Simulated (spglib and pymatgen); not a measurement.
KTiS2: one structure

```cif
data_K3S6Ti3
_chemical_formula_sum 'K3 Ti3 S6'
_space_group_name_H-M_alt 'R-3m :H'
_space_group_IT_number 166
_space_group_name_Hall '-R 3 2"'
_cell_length_a 3.66256
_cell_length_b 3.66256
_cell_length_c 21.89061
_cell_angle_alpha 90.000
_cell_angle_beta 90.000
_cell_angle_gamma 120.000
loop_
_atom_site_label
_atom_site_type_symbol
_atom_site_symmetry_multiplicity
_atom_site_Wyckoff_symbol
_atom_site_fract_x
_atom_site_fract_y
_atom_site_fract_z
_atom_site_occupancy
K1 K 3 b 0.00000 0.00000 0.50000 1
Ti1 Ti 3 a 0.00000 0.00000 0.00000 1
S1 S 6 c 0.00000 0.00000 0.27052 1
```

List the strongest reflections for Cu Kα1 radiation (λ = 1.54056 Å).

Simulated powder pattern, Cu Kα1, λ = 1.54056 Å (kinematic, ideal powder, no thermal factors, no anomalous dispersion; the 30 strongest lines at most, above 1 %, up to 2θ = 90°):

```csv
2θ (°),d (Å),I/Imax (%),hkl
12.12,7.297,20,(0003)
24.38,3.648,5.4,(0006)
29.29,3.047,3.5,(0 1 -1 2)
32.60,2.744,100,(1 0 -1 4)
34.90,2.569,4.2,(0 1 -1 5)
36.93,2.432,3.1,(0009)
40.47,2.227,8.4,(1 0 -1 7)
43.65,2.072,29,(0 1 -1 8)
49.75,1.831,30,(1 1 -2 0)
49.95,1.824,3.3,(0 0 0 12)
50.62,1.802,5.8,(1 0 -1 10)
51.40,1.776,2.4,(1 1 -2 3)
54.38,1.686,5.0,(0 1 -1 11)
56.15,1.637,2.8,(1 1 -2 6)
60.75,1.523,14,(0 2 -2 4)
62.38,1.487,2.0,(1 0 -1 13)
63.54,1.463,3.1,(1 1 -2 9)
65.99,1.414,1.8,(0 2 -2 7)
66.63,1.402,5.0,(0 1 -1 14)
68.30,1.372,6.5,(2 0 -2 8)
73.17,1.292,5.6,(1 1 -2 12)
73.71,1.284,1.6,(0 2 -2 10)
76.79,1.240,1.8,(2 0 -2 11)
78.60,1.216,1.7,(0 0 0 18)
82.26,1.171,11,(2 1 -3 4)
84.90,1.141,2.5,(1 1 -2 15)
86.96,1.119,1.7,(2 1 -3 7)
87.54,1.113,2.3,(2 0 -2 14)
89.09,1.098,6.4,(1 2 -3 8)
```

Structure: Materials Project mp-1018051, relaxed with DFT. (spglib and pymatgen; tolerance 0.01 Å.)
